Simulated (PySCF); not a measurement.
HfOCl₂, SMILES [O]=[Hf]([Cl])[Cl], multiplicity 1.

Coordinates come from a B3LYP-D3(BJ)/def2-SVP optimisation. The multiplicity is an assumed one; other spin states were not compared. The def2 effective core potentials stand for the cores of Hf; spin–orbit coupling is left out.

These are CAM-B3LYP/def2-TZVPD run with PySCF values and carry that method's errors.

Isolated molecule, no solvent.

Question: Estimate the frontier levels, gap, dipole moment and polarisability. (The exact figures need the calculation; the answer reports its results.)

Answer: 
```yaml
highest_occupied_level: -10.19 eV
lowest_empty_level: -2.85 eV
orbital_gap: 7.34 eV
dipole_moment: 0.967 e·Å
quadrupole, principal values (traceless, Buckingham form, about the centre of nuclear charge): -9.91, -5.83, 15.73 D·Å
mean_static_polarisability: 66.7 bohr³ (9.89 Å³)
polarisability_principal_values: 50.6, 71.1, 78.5 bohr³
```
